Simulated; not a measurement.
Eight cases of bond dissociation energy with Al to Br (electronic energies, kcal/mol), geometries: B3LYP-D3(BJ)/def2-TZVP. Functionals by the program in def2-TZVPD; columns hold the difference against the high level (AFQMC by cisd_afqmc): A = CCSD(T)/CBS(cc-pV(Q+d)Z,cc-pV(5+d)Z) + [CCSDT(Q) - CCSD(T)]/cc-pV(D+d)Z + core + X2C; B = CCSD(T)/CBS(cc-pV(T+d)Z,cc-pV(Q+d)Z) + [CCSDT(Q) - CCSD(T)]/cc-pV(D+d)Z + core + X2C; C = CCSD(T)/CBS(cc-pVQZ,cc-pV5Z) + [CCSDT(Q) - CCSD(T)]/cc-pVDZ; D = CCSD(T)/CBS(def2-TZVPP,def2-QZVPP) + [CCSDT(Q) - CCSD(T)]/def2-QZVPP + [FCI - CCSDT(Q)]/def2-SVP. The cases were drawn at random from those of this class that have a high level and all functionals, leaving out states under which another spin lies or may lie. Left out are anions, K, Ca, elements past Kr, ionisation of Li, Na and Mg, pi-pi* triplets of linear molecules and other triplets made from a closed-shell parent. Runs that doubt their state, and full CI more than 15 mEh from coupled cluster, are set aside; a case stays where another high level and all functionals remain. AFQMC serves as high level only in triple zeta or larger, with a steady walk, a bar under 0.8 kcal/mol and agreement with other high levels or trials where they ran; where none ran, an unstable determinant or (outside 3d species) a high T1 diagnostic also bars it, so strongly correlated cases are thinned. No case was kept or dropped by the size of a functional's miss. Each difference is the functional minus the high level; affinities count positive where energy is released, gaps as the second state minus the first. Open shells are spin-unrestricted; no spin-orbit coupling. Cores are frozen in correlated methods (noble-gas shells, and filled d and f shells in the p block). Rows without X2C or -DK are non-relativistic. CBS(X,Y): correlation extrapolated as X^-3, Hartree-Fock from the larger set (Q,5: extrapolated as (X+1)exp(-9√X)). A bracket is a step between two methods taken in the basis named. Functionals run without relativity, which enters their misses. Double hybrids freeze cores in their MP2 part. 'core' is core correlation in cc-pwCVTZ (1s frozen past Ne), 'X2C' scalar relativity in cc-pVTZ-DK, both at CCSD(T). Full CI freezes restricted core orbitals, also for open shells; the composite that ends in it estimates full CI at the basis-set limit. For partners of very few electrons the exact lower level stands in for a higher one. Spin-orbit terms, left out, reach several kcal/mol for Br and I, and more for heavier atoms. The UHF reference of C2H2F (C=[C]F, doublet) is spin-contaminated (<S^2> up to 0.18 over the pure value in the sets run).

```
case                                                                                               level  value
-------------------------------------------------------------------------------------------------  -----  -----
C2H5Cl (SMILES CCCl) → C2H4Cl (SMILES C[CH]Cl, doublet) + H (doublet)                                  B  105.2
C2H6S (ethanethiol, SMILES CCS) → C2H5S (SMILES CC[S], doublet) + H (doublet)                          B   92.2
C2H4Cl2 (1,1-dichloroethane, SMILES ClC(Cl)C) → C2H4Cl (SMILES C[CH]Cl, doublet) + Cl (doublet)        B   83.0
C2H2BrF (1-bromo-1-fluoroethene, SMILES C=C(F)Br) → C2H2F (SMILES C=[C]F, doublet) + Br (doublet)      C   84.4
CH2Cl2 (SMILES ClCCl) → CHCl2 (SMILES Cl[CH]Cl, doublet) + H (doublet)                                 A  103.0
C2H6S (SMILES CSC) → C2H5S (SMILES S(C)[CH2], doublet) + H (doublet)                                   B  101.3
NaCl (SMILES [Na][Cl]) → Na (doublet) + Cl (doublet)                                                   D   99.8
C3H8S (SMILES C(CS)C) → C2H5 (SMILES [CH2]C, doublet) + CH3S (SMILES S[CH2], doublet)                  B   89.4
```

Q: Predict the difference of PBE, CAM-B3LYP, B2PLYP for each case and sum up.

A: 
```tsv
case	PBE	CAM-B3LYP	B2PLYP
C2H5Cl (SMILES CCCl) → C2H4Cl (SMILES C[CH]Cl, doublet) + H (doublet)	-6.3	-3.1	-3.3
C2H6S (ethanethiol, SMILES CCS) → C2H5S (SMILES CC[S], doublet) + H (doublet)	-4.1	-3.1	-3.6
C2H4Cl2 (1,1-dichloroethane, SMILES ClC(Cl)C) → C2H4Cl (SMILES C[CH]Cl, doublet) + Cl (doublet)	-1.8	-7.4	-5.1
C2H2BrF (1-bromo-1-fluoroethene, SMILES C=C(F)Br) → C2H2F (SMILES C=[C]F, doublet) + Br (doublet)	0.5	-5.4	-3.5
CH2Cl2 (SMILES ClCCl) → CHCl2 (SMILES Cl[CH]Cl, doublet) + H (doublet)	-6.2	-2.7	-3.0
C2H6S (SMILES CSC) → C2H5S (SMILES S(C)[CH2], doublet) + H (doublet)	-5.8	-2.6	-3.2
NaCl (SMILES [Na][Cl]) → Na (doublet) + Cl (doublet)	-5.4	-5.7	-5.4
C3H8S (SMILES C(CS)C) → C2H5 (SMILES [CH2]C, doublet) + CH3S (SMILES S[CH2], doublet)	-6.2	-7.1	-5.5
```
PBE: mean -4.4, mean absolute 4.5, median absolute 5.6, largest -6.3; CAM-B3LYP: mean -4.6, mean absolute 4.6, median absolute 4.3, largest -7.4; B2PLYP: mean -4.1, mean absolute 4.1, median absolute 3.6, largest -5.5 kcal/mol. PBE lies above in 1 and below in 7 of the eight.
